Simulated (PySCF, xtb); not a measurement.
H4O4Zr, SMILES [OH][Zr]([OH])([OH])[OH], multiplicity 1.

GFN2-xTB (xtb) at its own geometry gives an orbital gap of 4.87 eV and a dipole moment of 0.03 D.

The structure is a stationary point at r2SCAN-D4/def2-SVP. The spin state was assumed, not searched. The isomer is the one that the SMILES or the coordinates give; other isomers of the formula were not compared. The def2 effective core potentials stand for the cores of Zr; spin–orbit coupling is left out. Other conformers were not sampled.

### Question
What does r2SCAN/def2-TZVP (PySCF) give? (An estimate is asked for; the answer gives what the named calculation found.)

### Answer
gap 7.17 eV (levels -7.16 and 0.01 eV), dipole 0.00 D.
